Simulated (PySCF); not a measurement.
Gas-phase reaction: Sn2O2 + 2 Cl → SnO2 + SnCl2

Method: PySCF energies (xtb for GFN2) plus ideal-gas RRHO corrections (1 bar). † marks an energy on the PBE0/def2-TZVP geometry and frequencies; other levels use their own. Open shells (unrestricted): Cl (multiplicity 2); the rest are closed-shell singlets. GFN2 has no spin-polarisation term. Spin-orbit splitting is ignored; it lowers the true energy and changes the entropy of Cl. Sn: scalar-relativistic def2 core potential, no spin-orbit coupling. Sn2O2, SnO2: computed as isolated molecules; such fragments, hydroxides, amides, oligomers or adducts are transient or little studied in the gas.

```tsv
level	ΔH°(298 K), kJ
GFN2-xTB	-319
M06-2X/def2-TZVP†	[?]
PBE/def2-SVP	[?]
r2SCAN/def2-TZVP†	[?]
LDA/def2-TZVP†	-268
ωB97X-V/def2-TZVP†	-154
```

Some entries are withheld; supply them.


- M06-2X/def2-TZVP†, ΔH°(298 K), kJ: -149
- PBE/def2-SVP, ΔH°(298 K), kJ: -205
- r2SCAN/def2-TZVP†, ΔH°(298 K), kJ: -193
